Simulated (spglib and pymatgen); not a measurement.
Simulated powder pattern, Co Kα, λ = 1.79026 Å (kinematic, ideal powder, no thermal factors, no anomalous dispersion; the 14 strongest lines at most, above 1 %, up to 2θ = 90°):

```
2θ (°)  I/Imax (%)
------  ----------
40.26           27
45.51           41
48.45          100
53.06           31
55.70          2.6
56.56          5.8
63.17          8.5
66.33          2.2
68.65          3.8
74.68          4.1
80.53          9.6
84.14           38
86.29           11
87.00          3.2
```

Which structure gives this pattern?
(A) Fe2Mo4C, Fd-3m, origin choice 1 (No. 227), a = b = c = 11.3363 Å, α = β = γ = 90.00°
(B) Ge3Mo5C, P6₃/mcm (No. 193), a = b = 7.4697 Å, c = 5.3412 Å, α = β = 90.00°, γ = 120.00°
(C) Nd2MoC2, P4₂/mnm (No. 136), a = b = 5.8284 Å, c = 10.3678 Å, α = β = γ = 90.00°
(D) Re2Mo3C, P4₁32 (No. 213), a = b = c = 6.9484 Å, α = β = γ = 90.00°

A, Fe2Mo4C, Fd-3m, origin choice 1 (No. 227), a = b = c = 11.3363 Å, α = β = γ = 90.00°

Other candidates: Ge3Mo5C, DFT-relaxed, Materials Project mp-18021; Re2Mo3C, DFT-relaxed, Materials Project mp-1190846; Nd2MoC2, DFT-relaxed, Materials Project mp-603912.

The structure is the DFT-relaxed one (GGA, GGA+U or r2SCAN) of Materials Project entry mp-669355. Worked out with spglib and pymatgen to 0.01 Å.
